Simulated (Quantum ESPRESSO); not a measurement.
A self-consistent single point of ZrO₂ (P4_2/nmc, 6 atoms in the cell) with Quantum ESPRESSO.

Computed with PBE, GBRV 1.5 ultrasoft (PBE) pseudopotentials (plane waves; Quantum ESPRESSO).

The change in words: lattice scaled by 0.98. Reference geometry:
```xyz
6
Lattice="3.5634 0.0000 0.0000 0.0000 3.5634 0.0000 0.0000 0.0000 5.1719" Properties=species:S:1:pos:R:3 pbc="T T T"
Zr     0.0000     0.0000     0.0000
Zr     1.7817     1.7817     2.5859
O      0.0000     1.7817     1.5607
O      0.0000     1.7817     4.1466
O      1.7817     0.0000     1.0252
O      1.7817     0.0000     3.6111
```

Reference input (self-consistent single point, DFT, PBE, plane waves, GBRV 1.5 ultrasoft (PBE) pseudopotentials): ecutwfc = 40 Ry; ecutrho = 320 Ry; occupations = fixed; potentials = {Zr: zr_pbe_v1.uspp.F.UPF, O: o_pbe_v1.2.uspp.F.UPF}; K_POINTS = automatic 9 9 7 0 0 0; nbnd = 32; conv_thr = 1e-11 Ry. This run's input differs from it in these lines:

```diff
@@ -10,4 +10,4 @@
     ibrav = 6
-    celldm(1) = 6.73394078
-    celldm(3) = 1.4513648017
+    celldm(1) = 6.59926189
+    celldm(3) = 1.4513648928
     nat = 6
@@ -27,7 +27,7 @@
 Zr    0.00000000    0.00000000    0.00000000
-Zr    1.78172400    1.78172400    2.58593150
-O     0.00000000    1.78172400    1.56071310
-O     0.00000000    1.78172400    4.14664460
-O     1.78172400    0.00000000    1.02521840
-O     1.78172400    0.00000000    3.61114990
+Zr    1.74608950    1.74608950    2.53421300
+O     0.00000000    1.74608950    1.52949891
+O     0.00000000    1.74608950    4.06371191
+O     1.74608950    0.00000000    1.00471409
+O     1.74608950    0.00000000    3.53892709
 K_POINTS automatic
```

Output (repeated stretches shortened):

```
     Self-consistent Calculation

     iteration #  1     ecut=    40.00 Ry     beta= 0.70

     negative rho (up, down):  1.279E-01 0.000E+00

     total energy              =    -327.31843708 Ry
     estimated scf accuracy    <       2.17241882 Ry

     iteration #  2     ecut=    40.00 Ry     beta= 0.70

     negative rho (up, down):  1.275E-01 0.000E+00

     total energy              =    -327.43396160 Ry
     estimated scf accuracy    <       4.35672535 Ry

     iteration #  3     ecut=    40.00 Ry     beta= 0.70

     negative rho (up, down):  1.286E-01 0.000E+00

     total energy              =    -328.37126233 Ry
     estimated scf accuracy    <       0.03505839 Ry

   [... 6 blocks of this kind left out ...]

     iteration # 10     ecut=    40.00 Ry     beta= 0.70

     negative rho (up, down):  1.312E-01 0.000E+00

     total energy              =    -328.37383800 Ry
     estimated scf accuracy    <          5.0E-10 Ry

     iteration # 11     ecut=    40.00 Ry     beta= 0.70

     negative rho (up, down):  1.312E-01 0.000E+00
     End of self-consistent calculation

     highest occupied, lowest unoccupied level (ev):    12.7153   17.0395

!    total energy              =    -328.37383800 Ry
     estimated scf accuracy    <          9.6E-12 Ry

     convergence has been achieved in  11 iterations

     negative rho (up, down):  1.312E-01 0.000E+00

     Forces acting on atoms (cartesian axes, Ry/au):

     atom    1 type  1   force =     0.00000000    0.00000000    0.00000000
     atom    2 type  1   force =     0.00000000    0.00000000   -0.00000000
     atom    3 type  2   force =     0.00000000    0.00000000   -0.02040724
     atom    4 type  2   force =     0.00000000    0.00000000   -0.02040724
     atom    5 type  2   force =     0.00000000    0.00000000    0.02040724
     atom    6 type  2   force =     0.00000000    0.00000000    0.02040724

     Total force =     0.040814     Total SCF correction =     0.000001

     negative rho (up, down):  1.312E-01 0.000E+00
          total   stress  (Ry/bohr**3)                   (kbar)     P=      307.68
   0.00217531   0.00000000   0.00000000          320.00        0.00        0.00
   0.00000000   0.00217531   0.00000000            0.00      320.00        0.00
   0.00000000   0.00000000   0.00192398            0.00        0.00      283.03

   JOB DONE.
```

The run converged in 11 iterations. Against the reference run the free energy rises by 84.1 meV/atom, the pressure goes from 11.84 to 30.77 GPa, the largest force goes from 0.159 to 0.525 eV/Å and the gap on the mesh goes from 4.156 to 4.324 eV.

The starting cell comes from a database of computed structures (which also holds hypothetical and non-ambient phases and stackings), without a prior relaxation at this level. Its lattice was rescaled by a random factor within 2.5 % of one. For this run, on top of that: lattice scaled by 0.98. With a pressure of about 31 GPa the cell is away from its equilibrium volume at this level.

Cost on one core of a shared machine: roughly 50 s.
